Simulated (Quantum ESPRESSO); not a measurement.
**KNaICl (P4/mmm) under strain**

```
KNaClI
1.0
    4.51040     0.00000     0.00000
    0.00000     4.51040     0.00000
    0.00000     0.00000     6.81906
K Na I Cl
1 1 1 1
Direct
  0.50000   0.50000   0.50000
  0.00000   0.00000   0.00000
  0.50000   0.50000   0.00000
  0.00000   0.00000   0.50000
```
The geometry is a computed Materials Project entry, not a measured one. It is KNaICl in P4/mmm; whether this form has been observed was not checked. Stability against distortions was not tested.

Isotropic strain: all lattice vectors are scaled together, so the volume changes by about three times as much; fractional positions kept.

Method: field gradients by a PBE PAW density (pw.x of a modified build of Quantum ESPRESSO, JTH datasets) with the all-electron reconstruction of Petrilli and co-workers, 30 Ha, k-mesh 5×5×4 through Γ. Values are those of the named site's first atom. Cores are frozen. Against all-electron runs on small test molecules, this scheme's |Vzz| missed by +10 % on K, −3 to −9 % on Cl. Na, I had no test against all-electron runs. Spin–orbit coupling is left out, a limit on I.

Unchanged cell: Vzz Na (a.u.) = 0.060, Vzz I (a.u.) = -0.855, Vzz Cl (a.u.) = 0.162.

Q: How do these values move along the path (lattice scale factor: 0.98, 0.99, 1.01, 1.02)?

A: 
| lattice scale factor | Vzz Na (a.u.) | Vzz I (a.u.) | Vzz Cl (a.u.) |
|---|---|---|---|
| 0.98 | 0.066 | -0.866 | 0.194 |
| 0.99 | 0.063 | -0.861 | 0.177 |
| 1 | 0.060 | -0.855 | 0.162 |
| 1.01 | 0.057 | -0.850 | 0.148 |
| 1.02 | 0.054 | -0.845 | 0.133 |
